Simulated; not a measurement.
# Al3Au (Al on 75 % of the Au sites, one arrangement): core-level shifts, part 2 of 2

What do XPS lines of Al3Au (Al on 75 % of the Au sites, one arrangement) look like, site by site? Spin–orbit coupling is left out of the bands unless a step names it.

DFT, r2SCAN, plane-wave PAW, default files, scalar-relativistic.

So far: Set-up; Relaxing the atoms; Valence states.

## Step 3: Valence states (continued)

How the area divides among the shells (%):

| shell | 21.2 eV | 40.8 eV | 1486.7 eV | 8047.8 eV | 9251.7 eV |
| --- | --- | --- | --- | --- | --- |
| Al 3s | 4.4 | 2.3 | 4.9 | 3.9 | 4.0 |
| Al 3p | 1.2 | 2.5 | 0.9 | 0.1 | 0.1 |
| Au 6s | 0.4 | 0.0 | 1.2 | 4.1 | 4.9 |
| Au 5d | 93.4 | 95.1 | 92.9 | 91.6 | 90.6 |

Cross sections used, in Mb an electron:

| shell | 21.2 eV | 40.8 eV | 1486.7 eV | 8047.8 eV | 9251.7 eV |
| --- | --- | --- | --- | --- | --- |
| Al 3s | 0.15 | 0.15 | 3.5e-4 | 4.3e-6 | 2.9e-6 |
| Al 3p | 0.070 | 0.10 | 4.0e-5 | 1.0e-7 | 5.9e-8 |
| Au 6s | 0.081 | 0.013 | 2.8e-4 | 1.5e-5 | 1.1e-5 |
| Au 5d | 3.0 | 3.4 | 0.0024 | 3.9e-5 | 2.6e-5 |

The largest force component on a free atom is 0.176 eV/Å, so the geometry isn't quite at rest for these settings. At the Fermi level the DOS is 5.55 states/eV a cell, and on the broadened curves Al 3p holds 49 % of the total there.

## Step 4: Core levels by total-energy differences

XPS shifts tell sites apart. Each chosen atom gets a core hole in a self-consistent pass of its own.

input.yaml

```yaml
crystal:
  lattice:
    - [-4.0706665414, 4.0706665414, 4.0706665414]
    - [4.0706665414, -4.0706665414, 4.0706665414]
    - [4.0706665414, 4.0706665414, -4.0706665414]
  atoms:
    - { symbol: Al, position: [-0.0034297061, 0.2397834297, 0.7461797724] }
    - { symbol: Al, position: [0.001934636, 0.5030750504, 0.4982687106] }
    - { symbol: Al, position: [0.0103406797, 0.7522265238, 0.2490918318] }
    - { symbol: Al_h, position: [0.251543194, 9.34768e-05, 0.7630268925] }
    - { symbol: Au_h, position: [-0.0267067712, 0.0129977112, 0.0206232137] }
    - { symbol: Al_h, position: [0.2537063118, 0.2500121474, 0.5017231246] }
    - { symbol: Al, position: [0.2523956996, 0.4966082838, 0.2542299473] }
    - { symbol: Al, position: [0.4976868706, 0.7466152935, 0.7404369451] }
    - { symbol: Au, position: [0.2448661935, 0.7041732301, -0.0229064192] }
    - { symbol: Al, position: [0.4940109629, 0.0077652268, 0.5072788382] }
    - { symbol: Au_h, position: [0.5240056708, 0.2560408924, 0.26106871] }
    - { symbol: Al, position: [0.7516724665, 0.5050070688, 0.752691301] }
    - { symbol: Al, position: [0.5006151764, 0.489282798, -0.0041906448] }
    - { symbol: Au_h, position: [0.7578183012, 0.7746814469, 0.4866753682] }
    - { symbol: Al_h, position: [0.7420434607, 0.005628877, 0.252682641] }
    - { symbol: Al, position: [0.7474968536, 0.2560085435, -0.0068802325] }
kpoints:
  mp_grid: { grid: [6, 6, 6] }
scf:
  occupations: { method: fermi_dirac, width: 0.08 }
  n_extra_bands: 16
hamiltonian:
  xc: r2scan
  pseudopotentials: { kind: paw }
output:
  forces: true
  core_levels:
    shells: { Au_h: "4f", Al_h: "2p" }
    counted_from: fermi_level
    add_spin: false
```

On the command line:

```console
> dft run input.yaml --threads 4 --pin off --max-ram 14336MiB --backend cpu --events-out ev --progress --plain --runs-dir out
```

It took 26 min on 4 threads of Intel Xeon at 2.50GHz (Skylake/Cascade Lake), shared host; peak memory 2.6 GiB.

Each level is the free energy with the hole less that without it. The electron goes to the Fermi level, so the difference is a binding energy from E_F. The hole's nearest image is 7.1 Å away, and the holes carry no spin, so absolute levels are rough.

| atom | region | shell | level (eV) | shift (eV) | j lines (eV) | doubts |
| --- | --- | --- | --- | --- | --- | --- |
| Al4 | - | 2p | 74.99 | -0.09 | 75.27 / 74.85 | - |
| Au5 | - | 4f | 86.92 | +0.03 | 89.00 / 85.35 | - |
| Al6 | - | 2p | 74.73 | -0.35 | 75.01 / 74.59 | - |
| Au11 | - | 4f | 86.84 | -0.05 | 88.92 / 85.28 | - |
| Au14 | - | 4f | 86.89 | +0.00 | 88.97 / 85.33 | - |
| Al15 | - | 2p | 75.08 | +0.00 | 75.36 / 74.95 | - |

Levels of p, d and f shells are means over their two j lines, weighted by degeneracy; the splitting comes from the atom's own solve. Shifts count from the last listed atom of each element.

The Al 2p lines of the listed atoms alone (other atoms of the cell aren't counted), as Gaussians 0.8 eV wide, no depth weighting. Intensity against Al 2p level; read off at these points:

| Al 2p level (eV) | intensity (%) |
| --- | --- |
| 73.20 | 0.00644 |
| 73.40 | 0.0622 |
| 73.60 | 0.430 |
| 73.80 | 2.16 |
| 74.00 | 7.99 |
| 74.20 | 22.0 |
| 74.40 | 46.2 |
| 74.60 | 75.2 |
| 74.80 | 96.2 |
| 74.92 | 100.0 |
| 75.00 | 98.2 |
| 75.20 | 80.9 |
| 75.40 | 54.4 |
| 75.60 | 29.6 |
| 75.80 | 12.8 |
| 76.00 | 4.24 |
| 76.20 | 1.05 |
| 76.40 | 0.190 |
| 76.60 | 0.0248 |
| 76.80 | 0.00231 |

The Au 4f lines of the listed atoms alone (other atoms of the cell aren't counted), as Gaussians 0.8 eV wide, no depth weighting. Intensity against Au 4f level; read off at these points:

| Au 4f level (eV) | intensity (%) |
| --- | --- |
| 84.000 | 0.0572 |
| 84.250 | 0.744 |
| 84.500 | 5.64 |
| 84.750 | 25.0 |
| 85.000 | 64.6 |
| 85.250 | 97.9 |
| 85.324 | 100.0 |
| 85.500 | 86.8 |
| 85.750 | 45.0 |
| 86.000 | 13.6 |
| 86.250 | 2.42 |
| 86.500 | 0.251 |
| 86.750 | 0.0153 |
| 87.000 | 5.5e-4 |
| 87.250 | 2.6e-4 |
| 87.500 | 0.00745 |
| 87.750 | 0.132 |
| 88.000 | 1.37 |
| 88.250 | 8.29 |
| 88.500 | 29.5 |
| 88.750 | 61.3 |
| 88.953 | 75.0 |
| 89.000 | 74.6 |
| 89.250 | 53.1 |
| 89.500 | 22.1 |
| 89.750 | 5.38 |
| 90.000 | 0.764 |
| 90.250 | 0.0633 |
| 90.500 | 0.00306 |

The largest force, 0.19 eV/Å, shows that the atoms would still move at this level, mesh and basis.

## Step 5: Results

```json
{"spread of the Al level over the listed sites": "0.35 eV", "spread of the Au level over the listed sites": "0.08 eV", "strongest listed peak within 13 eV of the zero, at 1486.7 eV": "5.8 eV binding, mostly Au 5d", "strongest listed peak within 13 eV of the zero, at 21.2 eV": "5.8 eV binding, mostly Au 5d", "Au 5d centre of the filled part": "-5.64 eV (9.6 states an atom)"}
```

What this shows: Over the listed sites the core levels spread as follows: Al 0.35 eV and Au 0.08 eV. Among the sites run, the most bound Al 2p level is that of Al15, bonded to 8 Al and 4 Au; the least bound, 0.35 eV shallower, that of Al6, bonded to 10 Al and 2 Au. At 21.2 eV the valence spectrum has its highest listed peak within 10.8 eV at 5.8 eV (Au 5d). At 1486.7 eV the valence spectrum has its highest listed peak within 13 eV at 5.8 eV (Au 5d). The shell named is the one with most of the intensity, cross sections included, not always the one with most states there. Semilocal functionals put filled localised shells such as Au 5d too near the top of the filled states. Spin–orbit coupling is left out, which matters for the heavy atoms here. Shifts mix charge transfer, volume and screening, so their sign doesn't give the direction of charge flow by itself.

[Logs are printed without paths, hosts, clocks, repeated set-up lines and the standing remarks that a program may print on its own settings, such as how far it seeks lower states.]

[Hosts, paths, dates, database ids (printed as entryN), source tags and the programs' standing remarks are cut or masked in the printed files.]

[Maps of the electrostatic potential energy from the program leave out the sawtooth potential of an applied field or a dipole correction, so their vacuum need not be flat; work functions include it.]
